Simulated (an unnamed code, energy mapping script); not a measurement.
## VBr2O monolayer: exchange couplings from total energies

How strongly do the moments of VBr2O monolayer couple under PBE+U (3.2 eV)? The plan is to run several orders and fit a Heisenberg model.

Program: the unnamed code. Level of theory: PBE with U = 3.2 eV on V d, ortho-atomic projectors; plane waves, U on orthogonalised atomic orbitals unless named otherwise, collinear spin, no spin–orbit coupling. Results are calculated unless marked as measured.

**1. Set-up**

The cell holds 4 atoms: 1 V, 2 Br and 1 O. Its edges and angles: a = 3.667 Å, b = 3.604 Å, c = 18.540 Å, α = 90.0°, β = 90.0°, γ = 90.0°. It derives from VBr2O. one layer cut from the bulk crystal, unrelaxed, 15 A of vacuum. Vacuum lies along c.

The cell comes from a database of computed structures, and need not be the one that the compound takes in experiment.

The U corrects the self-interaction that lets semilocal functionals spread d and f electrons too far. Its value here is typed, not computed.

**2. Probe run**

One run in the crystal's own cell, under PBE with U = 2.88 eV on V d, ortho-atomic projectors, shows which elements keep a moment. Transition or f elements with 0.3 μB or more enter the spin model; moments induced on other atoms do not.

File input.yaml:

```yaml
crystal:
  lattice:
    - [3.667219968, 0.000485376, 0.0]
    - [-0.000477, 3.603933095, 0.0]
    - [0.0, 0.0, 18.539602]
  atoms:
    - { symbol: V, position: [0.0, 0.0, 0.5], spin: 2.0 }
    - { symbol: Br, position: [0.5, 0.0, 0.595461] }
    - { symbol: Br, position: [0.5, 0.0, 0.404539] }
    - { symbol: O, position: [0.0, 0.5, 0.5] }
magnetization:
  spin_polarized: true
kpoints:
  mp_grid: { grid: [7, 7, 1] }
hamiltonian:
  xc: pbe
  hubbard:
    sites: [{ species: V, l: d, u_eff: 2.88 }]
    projectors: ortho-atomic
scf:
  occupations: { method: fermi_dirac, width: 0.05 }
output:
  eigenvalues: true
```

Started as:

```console
dft run input.yaml --threads 4 --pin off --max-ram 8192MiB --backend cpu --events-out ev --progress --plain --runs-dir out
```

Numbers of over 12 decimals in the logs are rounded to 6 here.

Output:

```text
Engine: dft, aarch64-unknown-linux-gnu
Pseudopotentials: kind: paw
Pseudopotential: V, paw, valence charge 13, recommended cutoff 420 eV (normal), V.paw
Pseudopotential: Br, paw, valence charge 7, recommended cutoff 420 eV (normal), Br.paw
Pseudopotential: O, paw, valence charge 6, recommended cutoff 420 eV (normal), O.paw
Functional definition: PBE
  parameter kappa = 0.804
  parameter beta = 0.066725
  exchange = pbe_x(kappa = kappa, mu = beta*pi^2/3)
  correlation = pbe_c(beta = beta)
Crystal: 4 atoms, lattice volume = 245.027 Å³
Basis set: ecut = 420 eV, 4773 PW (Γ)
Bands: 22, of which v1, the nominal top of the filled ones, is band 17 counted from 1 (16 counted from 0)
Symmetry: 8 space group operations
Space group: Pmmm (ITA 47), of the structure as read, at distance tolerance 6.3e-5 Å
Magnetic group: BNS 47.249 (UNI 347), of the structure as read, at distance tolerance 6.3e-5 Å
k-points: 16 of 49
Non-local potential: V, projectors of the file, l = 0: 3, l = 1: 2, l = 2: 3, l = 3: 1
Non-local potential: Br, projectors of the file, l = 0: 2, l = 1: 2, l = 2: 2
Non-local potential: O, projectors of the file, l = 0: 2, l = 1: 2, l = 2: 1
PAW form: soft (Blöchl's): semilocal exchange-correlation on the pseudo side does not see the compensation charge
PAW one-centre angular grid: V, 590 points (default); XC on 64 Gauss nodes
PAW one-centre angular grid: Br, 110 points (default); XC on 64 Gauss nodes
PAW one-centre angular grid: O, 110 points (default); XC on 64 Gauss nodes
Initial density: superposition of atomic densities (neutral atoms: chi_scale 0, normalization atom)
Starting moments: Σ|m| = 2 μB on 1 of 4 sites
Initial wavefunctions: pseudopotential atomic-orbital guess
Functional: x = pbe(κ = 0.804, μ = 0.219515), c = pbe(β = 0.066725)
SCF iter   1: F=—  HF=-9048.810883 eV  |F-HF|=—  |Δ(HF+E_count)|=         —  Δρ=4.43e-2 (↑4.43e-2 ↓3.29e-2)  dr2=1.32e1  dr2_m=6.57e-1  M=1.000 μB ∫|m|=1.655 μB  β_m=0.30  ethr=3.10e-3  ⟨swp⟩=9.6  Hψ=4350  notcnv=0
preconditioner: auto → none  [metal: Δε(μ)=0.005 eV  Ē_g=9.239 eV  σ=0.050 eV  W_gap=0.03  n_scr=30 (ndim 8)  ℏωp=11.4 eV  f_vac=0.625  D(μ)=3.34/eV (n_scr^D=8)  sad-step TF]
SCF iter   2: F=—  HF=-9046.461209 eV  |F-HF|=—  |Δ(HF+E_count)|=    2.35e0  Δρ=1.45e-2 (↑1.44e-2 ↓1.45e-2)  dr2=2.23e0  dr2_m=1.97e-1  M=1.049 μB ∫|m|=2.348 μB  β_m=0.30  ethr=3.10e-3  ⟨swp⟩=2.9  Hψ=1890  notcnv=0  defer=16
SCF iter   3: F=—  HF=-9046.680501 eV  |F-HF|=—  |Δ(HF+E_count)|=   2.19e-1  Δρ=2.16e-2 (↑2.16e-2 ↓8.32e-3)  dr2=1.96e0  dr2_m=2.83e-1  M=1.000 μB ∫|m|=1.807 μB  β_m=0.30  ethr=3.10e-3  ⟨swp⟩=3.0  Hψ=1464  notcnv=0  defer=21
[...]
SCF iter  15: F=—  HF=-9046.782356 eV  |F-HF|=—  |Δ(HF+E_count)|=   3.39e-7  Δρ=2.17e-5 (↑2.17e-5 ↓1.48e-5)  dr2=6.69e-7  dr2_m=6.82e-7  M=1.000 μB ∫|m|=1.577 μB  β_m=0.74  ethr=1.40e-8  ⟨swp⟩=2.1  Hψ=1213  notcnv=0  defer=24
SCF iter  16: F=—  HF=-9046.782357 eV  |F-HF|=—  |Δ(HF+E_count)|=   1.33e-6  Δρ=8.61e-6 (↑8.61e-6 ↓6.43e-6)  dr2=2.62e-7  dr2_m=8.56e-8  M=1.000 μB ∫|m|=1.578 μB  β_m=0.82  ethr=2.03e-9  ⟨swp⟩=2.0  Hψ=1132  notcnv=0  defer=24
SCF iter  17: F=—  HF=-9046.782358 eV  |F-HF|=—  |Δ(HF+E_count)|=   2.88e-7  Δρ=6.28e-6 (↑6.28e-6 ↓5.11e-6)  dr2=2.58e-7  dr2_m=1.09e-8  M=1.000 μB ∫|m|=1.578 μB  β_m=0.68  ethr=7.95e-10  ⟨swp⟩=2.0  Hψ=1100  notcnv=0  defer=24
SCF iter  18: F=—  HF=-9046.782358 eV  |F-HF|=—  |Δ(HF+E_count)|=   7.53e-8  Δρ=8.47e-6 (↑8.47e-6 ↓6.82e-6)  dr2=6.04e-7  dr2_m=6.84e-9  M=1.000 μB ∫|m|=1.578 μB  β_m=0.48  ethr=7.81e-10  ⟨swp⟩=2.0  Hψ=1072  notcnv=0  defer=24
SCF iter  19: F=-9046.782358 eV  HF=-9046.782358 eV  |F-HF|=1.91e-8  |Δ(HF+E_count)|=   9.13e-8  Δρ=1.81e-6 (↑1.81e-6 ↓1.69e-6)  dr2=2.41e-8  dr2_m=1.31e-9  M=1.000 μB ∫|m|=1.578 μB  ethr=3.03e-10  ⟨swp⟩=7.8  Hψ=2656  notcnv=0
SCF 1 converged in 19 iterations: F = -9046.782358 eV  dr2 = 2.41e-8
[...]
SCF converged after 19 iterations
Magnetization: 1.0002 μB (17.0001 up, 15.9999 down)
Absolute magnetization: 1.5772 μB (∫|ρ↑−ρ↓|, with the PAW one-centre terms)
Spin contamination: 0.0538 ħ² per cell (⟨S²⟩ above its minimum at these occupations)
Per-site moments (μB) at R_I (Å): [(0.876309, 0.743311), (-0.050731, 1.051216), (-0.050731, 1.051216), (-0.131960, 0.743311)]
Free energy (F): -9046.782358 eV
Harris-Foulkes:  -9046.782358 eV  (|F-HF|=1.91e-8)
Internal energy: -9046.782184 eV  (E = F + TS)
E sigma→0 (E₀):  -9046.782271 eV
Entropy (-TS):   -0.000174 eV (-0.043 meV/atom)
Fermi energy:    -2.420794 eV
--- Per-component energies (eV) ---
  E_band       = -585.751285
  E_kinetic    = 774.326947
  E_local      = -15917.925530  (includes V_loc(G=0)·N_el)
  E_nonlocal   = 140.137286
  E_hartree    = 7567.226580
  E_xc         = -731.455826
  E_vxc        = -464.207801  (∫ρ·V_xc dr)
  E_hubbard    = 2.417753  (on-site DFT+U / exact-exchange correction)
  E_vhub       = -0.032113  (the Hubbard potential's part of the band-sum identity)
  E_paw        = -5761.827201  (= ΣΔE_a)
  E_vpaw       = -252.500464  (= ΣTr[D̂ρ^β])
  E_aug_tail   = 0.002688  (compensation charges beyond the density's cutoff)
  E_ewald      = 4880.315119
  E_smearing   = -0.000174  (= −TS)
  E_closure    = -0.000000  (closes the sum)
  Σ components = -9046.782358   (vs F -9046.782358, Δ=0.00e0)
--- Band table (eV; the first three rows and the last of 32) ---
  k-point 0 ↑: bands = [... 13 lower, -3.6871, -3.5572, -3.1362, -2.7269, -2.1441, -1.3614, -0.2020, -0.0079, ... 1 higher]
  k-point 1 ↑: bands = [... 13 lower, -4.1117, -3.4434, -3.3378, -2.9813, -1.4820, -1.3107, 0.0108, 0.3896, ... 1 higher]
  k-point 2 ↑: bands = [... 13 lower, -4.1960, -4.1039, -3.6296, -3.2499, -0.5744, -0.4808, 0.0550, 1.2325, ... 1 higher]
  k-point 15 ↓: bands = [... 13 lower, -4.5321, -4.4509, -3.7502, 0.5834, 0.7610, 0.9584, 1.0145, 2.2803, ... 1 higher]
Occupation matrices written to <dir>
```

Elapsed: 5.7 s, on 4 threads of Arm Neoverse V1, shared host; peak memory 0.62 GiB; 20 s of CPU time.

The column dr2 measures how far the density is from self-consistency, as an energy; F and HF (Harris–Foulkes) agree once it is small.

Spin moment in the sphere by atom:

| atom | spin moment in the sphere (μB) |
| --- | --- |
| V1 | 0.876 |
| Br2 | -0.051 |
| Br3 | -0.051 |
| O4 | -0.132 |

The run ends ferromagnetic; V carries the moments.

**3. A run to fix the orbital filling**

A corrected shell can settle in several orbital fillings. One parallel run, with an occupation width a fifth wider than the orders use, therefore is to supply the occupation matrices. All orders start from them.

Edit input.yaml of step 2 so:

```diff
@@ -17,6 +17,6 @@
   hubbard:
-    sites: [{ species: V, l: d, u_eff: 2.88 }]
+    sites: [{ species: V, l: d, u_eff: 3.2 }]
     projectors: ortho-atomic
 scf:
-  occupations: { method: fermi_dirac, width: 0.05 }
+  occupations: { method: fermi_dirac, width: 0.06 }
 output:
```

Output:

```text
[...]
Crystal: 4 atoms, lattice volume = 245.027 Å³
Basis set: ecut = 420 eV, 4773 PW (Γ)
Bands: 22, of which v1, the nominal top of the filled ones, is band 17 counted from 1 (16 counted from 0)
Symmetry: 8 space group operations
[...]
k-points: 16 of 49
[...]
Starting moments: Σ|m| = 2 μB on 1 of 4 sites
[...]
SCF iter   1: F=—  HF=-9048.527993 eV  |F-HF|=—  |Δ(HF+E_count)|=         —  Δρ=4.43e-2 (↑4.43e-2 ↓3.32e-2)  dr2=1.34e1  dr2_m=6.44e-1  M=1.000 μB ∫|m|=1.683 μB  β_m=0.30  ethr=3.10e-3  ⟨swp⟩=9.3  Hψ=4337  notcnv=0
[...]
SCF iter  19: F=-9046.514422 eV  HF=-9046.514422 eV  |F-HF|=1.72e-9  |Δ(HF+E_count)|=   2.92e-8  Δρ=1.11e-6 (↑1.11e-6 ↓8.56e-7)  dr2=4.74e-9  dr2_m=1.03e-9  M=1.001 μB ∫|m|=1.611 μB  ethr=4.10e-11  ⟨swp⟩=1.0  Hψ=2034  notcnv=0
SCF 1 converged in 19 iterations: F = -9046.514422 eV  dr2 = 4.74e-9
[...]
SCF converged after 19 iterations
Magnetization: 1.0006 μB (17.0003 up, 15.9997 down)
Absolute magnetization: 1.6100 μB (∫|ρ↑−ρ↓|, with the PAW one-centre terms)
[...]
Per-site moments (μB) at R_I (Å): [(0.888330, 0.743311), (-0.054159, 1.051216), (-0.054159, 1.051216), (-0.138617, 0.743311)]
Free energy (F): -9046.514422 eV
[...]
Internal energy: -9046.513905 eV  (E = F + TS)
E sigma→0 (E₀):  -9046.514163 eV
Entropy (-TS):   -0.000517 eV (-0.129 meV/atom)
Fermi energy:    -2.412849 eV
[...]
--- Band table (eV; the first three rows and the last of 32) ---
  k-point 0 ↑: bands = [... 13 lower, -3.6819, -3.5521, -3.1306, -2.7230, -2.1425, -1.3634, -0.2248, -0.0186, ... 1 higher]
  k-point 1 ↑: bands = [... 13 lower, -4.1097, -3.4406, -3.3349, -2.9744, -1.4802, -1.3143, 0.0002, 0.3701, ... 1 higher]
  k-point 2 ↑: bands = [... 13 lower, -4.3066, -4.1025, -3.6295, -3.2443, -0.5784, -0.4807, 0.0445, 1.2159, ... 1 higher]
  k-point 15 ↓: bands = [... 13 lower, -4.5285, -4.4467, -3.7472, 0.6032, 0.8569, 1.0040, 1.0631, 2.2874, ... 1 higher]
Occupation matrices written to <dir>
```

Run time: 6.1 s. Hardware: 4 threads; peak memory 0.62 GiB; 21 s of CPU time.

Numbers from this step:

```
final state                       : ferromagnetic
electrons in the corrected shells : 3.369 e
largest moment                    : 0.888 μB
```

**4. Parallel start in cell A (8 atoms)**

Each cell gets its own parallel run on the same mesh, so that most of the mesh error cancels in the differences.

File input.yaml:

```yaml
crystal:
  lattice:
    - [3.667219968, 0.000485376, 0.0]
    - [-0.000954, 7.20786619, 0.0]
    - [0.0, 0.0, 18.539602]
  atoms:
    - { symbol: V, position: [0.0, 0.0, 0.5], spin: 2.0 }
    - { symbol: V, position: [0.0, 0.5, 0.5], spin: 2.0 }
    - { symbol: Br, position: [0.5, 0.0, 0.595461] }
    - { symbol: Br, position: [0.5, 0.5, 0.595461] }
    - { symbol: Br, position: [0.5, 0.0, 0.404539] }
    - { symbol: Br, position: [0.5, 0.5, 0.404539] }
    - { symbol: O, position: [0.0, 0.25, 0.5] }
    - { symbol: O, position: [0.0, 0.75, 0.5] }
magnetization:
  spin_polarized: true
kpoints:
  mp_grid: { grid: [7, 4, 1] }
hamiltonian:
  xc: pbe
  hubbard:
    sites:
      - { species: V, l: d, u_eff: 3.2 }
      - { site: 0, l: d, u_eff: 3.2, starting_ns: [{ spin: up, occupation_matrix: v1_major }, { spin: down, occupation_matrix: v1_minor }] }
      - { site: 1, l: d, u_eff: 3.2, starting_ns: [{ spin: up, occupation_matrix: v1_major }, { spin: down, occupation_matrix: v1_minor }] }
    projectors: ortho-atomic
    occupation_matrices:
      v1_major:
        matrix:
          - [0.84, 0.0, 0.0, -0.266, 0.0]
          - [0.0, 0.347, 0.0, 0.0, 0.0]
          - [0.0, 0.0, 0.31, 0.0, 0.0]
          - [-0.266, 0.0, 0.0, 0.532, 0.0]
          - [0.0, 0.0, 0.0, 0.0, 0.307]
      v1_minor:
        matrix:
          - [0.115, 0.0, 0.0, 0.115, 0.0]
          - [0.0, 0.284, 0.0, 0.0, 0.0]
          - [0.0, 0.0, 0.188, 0.0, 0.0]
          - [0.115, 0.0, 0.0, 0.255, 0.0]
          - [0.0, 0.0, 0.0, 0.0, 0.191]
scf:
  occupations: { method: fermi_dirac, width: 0.05 }
output:
  eigenvalues: true
  write_density: true
  write_potential: true
  elf: true
  volumetric_format: npy
```

Output:

```text
Warning: crystal.symmetry: narrowed to the stabiliser of the occupation matrices — unitary ops 16 → 8; lowered by the specified shells (site 0, l: d), (site 1, l: d); largest admitted image defect 6.7e-16, smallest excluded 1.4e-4 — at a rounding scale rather than a splitting's, so precision (not physics) most likely lowered the group: (i) a fixed point transcribed at too few decimals — re-emit the block at full precision (to 7 decimals or more, rounded to nearest) from a symmetrised source (a converged report's `n_mat` / `n_mat_spinor`) (of a frozen-density pass: in the run whose state it reads); [rest of the remark cut]
[...]
Crystal: 8 atoms, lattice volume = 490.054 Å³
Basis set: ecut = 420 eV, 9541 PW (Γ)
Bands: 43, of which v1, the nominal top of the filled ones, is band 33 counted from 1 (32 counted from 0)
Symmetry: 8 space group operations
k-points: 15 of 28
[...]
Starting moments: Σ|m| = 4 μB on 2 of 8 sites
[...]
SCF iter   1: F=—  HF=-18098.227410 eV  |F-HF|=—  |Δ(HF+E_count)|=         —  Δρ=4.96e-2 (↑4.96e-2 ↓3.24e-2)  dr2=2.68e1  dr2_m=1.90e0  M=2.000 μB ∫|m|=2.836 μB  β_m=0.30  ethr=3.10e-3  ⟨swp⟩=9.9  Hψ=6114  notcnv=0
[...]
spin=Collinear: Resta preconditioning applied to the charge; magnetization (m = ρ↑ − ρ↓) channel mixes plain (no charge-response kernel on spin).
SCF iter   2: F=—  HF=-18093.259796 eV  |F-HF|=—  |Δ(HF+E_count)|=    4.97e0  Δρ=1.77e-2 (↑1.53e-2 ↓1.77e-2)  dr2=5.86e0  dr2_m=3.57e-1  M=2.096 μB ∫|m|=4.110 μB  β_m=0.30  ethr=3.10e-3  ⟨swp⟩=3.2  Hψ=3618  notcnv=0  defer=45
[...]
SCF iter  15: F=-18093.028546 eV  HF=-18093.028546 eV  |F-HF|=5.02e-9  |Δ(HF+E_count)|=   1.11e-7  Δρ=9.97e-7 (↑9.97e-7 ↓6.36e-7)  dr2=1.06e-8  dr2_m=1.20e-9  M=2.000 μB ∫|m|=3.216 μB  ethr=6.23e-11  ⟨swp⟩=1.0  Hψ=3613  notcnv=0
SCF 1 converged in 15 iterations: F = -18093.028546 eV  dr2 = 1.06e-8
[...]
WARN: The output density's exchange-correlation potential varies sharply where the density is thin. Do not read a vacuum level from v_tot or v_xc, or from such a field of the output density. On a cell that repeats whose density bears no net charge and no dipole along the vacuum's axis use v_es (v_loc + v_h of the components); under efield.dipole_correction with no amplitude use v_es + v_field, which holds any externa [...]
SCF converged after 15 iterations
Magnetization: 2.0004 μB (34.0002 up, 31.9998 down)
Absolute magnetization: 3.2145 μB (∫|ρ↑−ρ↓|, with the PAW one-centre terms)
[...]
Per-site moments (μB) at R_I (Å): [(0.887268, 0.743311), (0.887268, 0.743311), (-0.053930, 1.051216), (-0.053930, 1.051216), (-0.053930, 1.051216), (-0.053930, 1.051216), (-0.138053, 0.743311), (-0.138053, 0.743311)]
Free energy (F): -18093.028546 eV
[...]
Internal energy: -18093.028238 eV  (E = F + TS)
E sigma→0 (E₀):  -18093.028392 eV
Entropy (-TS):   -0.000308 eV (-0.039 meV/atom)
Fermi energy:    -2.417603 eV
[...]
--- Specified on-site occupations, and those of the state reported ---
  electrons in the specified blocks: 6.7380 specified, 6.7384 found
  site 1 (l=d) ↑: largest change of an orbital's occupation 0.0016; electrons 2.3360 specified, 2.3343 found; spectral distance 0.0017
[...]
site 0 (l=d) ↓: largest change of an orbital's occupation 0.0006; electrons 1.0330 specified, 1.0349 found; spectral distance 0.0010
[...]
--- Band table (eV; the first three rows and the last of 30) ---
  k-point 0 ↑: bands = [... 29 lower, -3.6821, -3.6520, -3.5505, -3.1307, -2.7228, -2.1432, -1.3611, -0.2263, ... 6 higher]
  k-point 1 ↑: bands = [... 29 lower, -3.6516, -3.5439, -3.3975, -3.2123, -3.0091, -1.6032, -1.3477, -0.0738, ... 6 higher]
  k-point 2 ↑: bands = [... 29 lower, -4.1122, -3.6056, -3.6056, -3.1235, -3.1235, -0.8000, -0.8000, -0.7196, ... 6 higher]
  k-point 14 ↓: bands = [... 29 lower, -3.6145, -3.0299, -3.0234, -0.5981, -0.3875, 0.5011, 0.5586, 0.5880, ... 6 higher]
Occupation matrices written to <dir>
```

Elapsed: 22 s, on 4 threads; peak memory 1.4 GiB; 86 s of CPU time.

Spin moment in the sphere by atom:

| atom | spin moment in the sphere (μB) |
| --- | --- |
| V1 | 0.887 |
| V2 | 0.887 |
| Br3 | -0.054 |
| Br4 | -0.054 |
| Br5 | -0.054 |
| Br6 | -0.054 |
| O7 | -0.138 |
| O8 | -0.138 |

The run ends ferromagnetic.

Spin density in the cb plane at fractional x = 0.000, with atoms of V and O within 0.2 Å of it.

Ten even steps from '0' (-0.2 e/Å³) to '9' (1.2 e/Å³), each cell a mean:
```
11111111111111111111356521111111111111111111
11111111111111111111111111111111111111111111
11111111111111111111111111111111111111111111
11111111111111111111100011111111111111111111
11111111111111111111100011111111111111111111
11111111111111111111111111111111111111111111
11111111111111111111111111111111111111111111
11111111111111111111356421111111111111111111
11111111111111111112589731111111111111111111
11111111111111111111233221111111111111111111
11111111111111111111111111111111111111111111
11111111111111111111110111111111111111111111
11111111111111111111100011111111111111111111
11111111111111111111100111111111111111111111
11111111111111111111111111111111111111111111
11111111111111111111222221111111111111111111
11111111111111111112589731111111111111111111
```
Columns run along c (18.5 Å), rows up along b (7.2 Å). Atoms in or near the plane, at fractional coordinates: V at (0.50, 0.00), V at (0.50, 0.50), O at (0.50, 0.25), O at (0.50, 0.75).

ELF in the cb plane at fractional x = 0.000, with atoms of V and O within 0.2 Å of it. It is the smooth field of the valence electrons, not physical close to the nuclei.

Values, 9 rows by 16 columns, each cell a mean:
```
0.00 0.00 0.00 0.00 0.00 0.01 0.06 0.33 0.41 0.07 0.01 0.00 0.00 0.00 0.00 0.00
0.00 0.00 0.00 0.00 0.00 0.00 0.03 0.53 0.60 0.06 0.00 0.00 0.00 0.00 0.00 0.00
0.00 0.00 0.00 0.00 0.00 0.00 0.03 0.61 0.66 0.08 0.00 0.00 0.00 0.00 0.00 0.00
0.00 0.00 0.00 0.00 0.00 0.01 0.05 0.28 0.35 0.06 0.01 0.00 0.00 0.00 0.00 0.00
0.00 0.00 0.00 0.00 0.00 0.01 0.07 0.49 0.59 0.09 0.02 0.00 0.00 0.00 0.00 0.00
0.00 0.00 0.00 0.00 0.00 0.01 0.04 0.31 0.38 0.05 0.01 0.00 0.00 0.00 0.00 0.00
0.00 0.00 0.00 0.00 0.00 0.00 0.03 0.63 0.67 0.09 0.00 0.00 0.00 0.00 0.00 0.00
0.00 0.00 0.00 0.00 0.00 0.00 0.03 0.40 0.47 0.05 0.01 0.00 0.00 0.00 0.00 0.00
0.00 0.00 0.00 0.00 0.00 0.01 0.07 0.43 0.53 0.08 0.02 0.00 0.00 0.00 0.00 0.00
```
Columns run along c (18.5 Å), rows up along b (7.2 Å). Atoms in or near the plane, at fractional coordinates: V at (0.50, 0.00), V at (0.50, 0.50), O at (0.50, 0.25), O at (0.50, 0.75).

(Part 1 of 3 ends here.)

[Logs and program files are shortened in this print: banners, set-up blocks, solver, clock and traceback lines can be left out without a mark of their own.]

[Logs are printed without paths, hosts, clocks, repeated set-up lines and the standing remarks that a program may print on its own settings, such as how far it seeks lower states.]

[Hosts, paths, dates, database ids (printed as entryN), source tags and the programs' standing remarks are cut or masked in the printed files.]

[Where a cell is said to come from a database of computed structures, the database is the Materials Project.]
